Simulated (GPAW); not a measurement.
# 1 ML Fe on W(001), 3 substrate layers: one coupling from two orders, and a test

Can a spin model with one coupling foretell the energy of a further order of 1 ML Fe on W(001), 3 substrate layers?

Main program and level: GPAW 26.7.0; PBE; plane waves with GPAW's PAW setups, scalar-relativistic.

**1. The starting structure**

The cell holds 4 atoms: 3 W and 1 Fe. Cell: a = 3.165 Å, b = 3.165 Å, c = 18.547 Å, α = 90.0°, β = 90.0°, γ = 90.0°. pseudomorphic film on the substrate's lattice, hard-sphere layer spacings, unrelaxed, 14 A of vacuum. Vacuum lies along c.

**2. The parallel order**

All energies count from this run.

The input, order1.py:

```python
import json
import numpy as np
from ase import Atoms
from ase.parallel import paropen, parprint
from gpaw import GPAW

atoms = Atoms(['W', 'W', 'W', 'Fe'],
    cell=[[3.16469, 0.0, 0.0],
         [0.0, 3.16469, 0.0],
         [0.0, 0.0, 18.547121]],
    scaled_positions=[[0.0, 0.0, 0.377417],
         [0.5, 0.5, 0.462732],
         [0.0, 0.0, 0.548047],
         [0.5, 0.5, 0.622583]],
    pbc=True,
    magmoms=[0.0, 0.0, 0.0, 2.8])
atoms.calc = GPAW(mode={'name': 'pw', 'ecut': 500},
    xc='PBE',
    kpts={'size': (10, 10, 1), 'gamma': True},
    occupations={'name': 'fermi-dirac', 'width': 0.05},
    convergence={'density': 1e-05, 'energy': 1e-05},
    maxiter=250,
    symmetry={'tolerance': 1e-4},
    txt='order1.txt')
e = atoms.get_potential_energy(force_consistent=True)
res = {'free_energy': e, 'energy_sigma0': atoms.get_potential_energy(), 'fermi_energy': atoms.calc.get_fermi_level()}
res['moments'] = atoms.get_magnetic_moments().tolist()
res['total'] = atoms.get_magnetic_moment()
parprint('site moments (muB):', np.round(res['moments'], 3))
parprint(f"total moment: {res['total']:.3f} muB")
parprint(f'free energy: {e:.6f} eV')
atoms.calc.write('order1.gpw')
with paropen('results.json', 'w') as f:
    json.dump(res, f)
```

Command:

```console
OMP_NUM_THREADS=1 mpirun -n 4 gpaw python order1.py > order1.log
```

Log:

```text
site moments (muB): [-0.355  0.036 -0.279  2.268]
total moment: 1.549 muB
free energy: -39.163476 eV

--- order1.txt ---
Input parameters:
  mode=PW(ecut=500),
  convergence={'density': 1e-05, 'energy': 1e-05},
  kpts=MonkhorstPack(size=(10, 10, 1), gamma=True),
  maxiter=250,
  occupations=Occupations(name='fermi-dirac', width=0.05),
  symmetry=Symmetry(tolerance=0.0001),
  xc=XC(name='PBE')

[...]
|         21 |         0.151 |     1.000 |         1.168 |     1.000 |
[...]
|         31 |         4.305 |     0.000 |         4.476 |     0.000 |
|         32 |         4.763 |     0.000 |         4.697 |     0.000 |
|         33 |         4.763 |     0.000 |         4.697 |     0.000 |
|        ... |               |           |               |           |
|         35 |         6.020 |     0.000 |         5.465 |     0.000 |

No gap
No difference between direct/indirect transitions

[key lines of the parts left out:]
Free energy:     -39.163476
Converged in 27 steps
dipole moment: (-23.590276, -23.590276, -0.009817)  # |e|*Ang
Fermi level: 1.618
```

It took 98 s on 4 MPI ranks of Arm Neoverse V1, shared host; peak memory 1.1 GiB; 6.5 min of CPU time.

Spin moment in the augmentation sphere by atom:

```
atom  spin moment in the augmentation sphere (μB)
  W1                                        -0.36
  W2                                         0.04
  W3                                        -0.28
 Fe4                                         2.27
```

This step gave:

```
magnetization : 1.549 μB
final state   : ferromagnetic
```

After 27 cycles the largest moment stands at 2.27 μB.

**3. The orders used for the fit**

The other orders were run with the same settings, on meshes that hold the same points. Free energies (smearing 0.05 eV, its entropy term included) are divided by the number of Fe atoms; q is in fractions of the reciprocal vectors of the first run's cell.

```csv
order,atoms,mesh,free energy (eV),eV per Fe,largest moment (μB)
F +,4,10×10×1,-39.1635,-39.1635,2.27
"AF q=(0,1/2,0) +-",8,10×5×1,-78.4619,-39.2310,2.45
```

**4. Counting neighbours**

With E = −Σ J e_i·e_j over ordered pairs of unit vectors, turning a neighbour from parallel to opposed costs 2J a Fe atom. So an order lies 2 Σ n J over the parallel one, n being the opposed neighbours in each shell.

| shell | distance (Å) | neighbours | opposed in AF q=(0,1/2,0) +- | opposed in AF q=(1/2,1/2,0) +- |
| --- | --- | --- | --- | --- |
| J1 | 3.16 | 4 | 2 | 4 |
| J2 | 4.48 | 4 | 4 | 0 |

Only J1 is kept.

**5. Solving**

```
2 × 2 × J1 = -67.50 meV    (AF q=(0,1/2,0) +-)
J1 = -16.88 meV
```

**6. The test**

The couplings now give the orders that were left out:

```
2 × 4 × (-16.88) = -135.04 meV    (AF q=(1/2,1/2,0) +-)
```

The runs themselves:

| order | atoms | mesh | free energy (eV) | eV per Fe | largest moment (μB) | over the parallel order (meV) | foretold (meV) |
| --- | --- | --- | --- | --- | --- | --- | --- |
| AF q=(1/2,1/2,0) +- | 8 | 5×10×1 | -78.5827 | -39.2913 | 2.50 | -127.87 | -135.04 |

**7. Results**

```json
{
 "J1 (Fe–Fe at 3.16 Å)": "-16.9 meV",
 "largest miss on the orders left out": "7.2 meV"
}
```

**Reading.** The model misses the order left out by 7.2 meV, 5.6 % of the span of the orders, so it holds on this test. The first dropped shell that the test feels is J2 at 4.48 Å. The site moments spread by 9.3 % over the orders, so moments are not rigid and part of the miss lies outside a spin model. In a metal couplings reach far, and the mesh was not tested. The couplings are effective ones: further shells with opposed neighbours are folded into them or show in the miss. No mean-field temperature is given: it needs a model that holds, an unfrustrated order and couplings in all three dimensions.

[Logs and program files are shortened in this print: banners, set-up blocks, solver, clock and traceback lines can be left out without a mark of their own.]

[Logs are printed without paths, hosts, clocks, repeated set-up lines and the standing remarks that a program may print on its own settings, such as how far it seeks lower states.]

[Hosts, paths, dates, database ids (printed as entryN), source tags and the programs' standing remarks are cut or masked in the printed files.]

[Where a cell is said to come from a database of computed structures, the database is the Materials Project.]
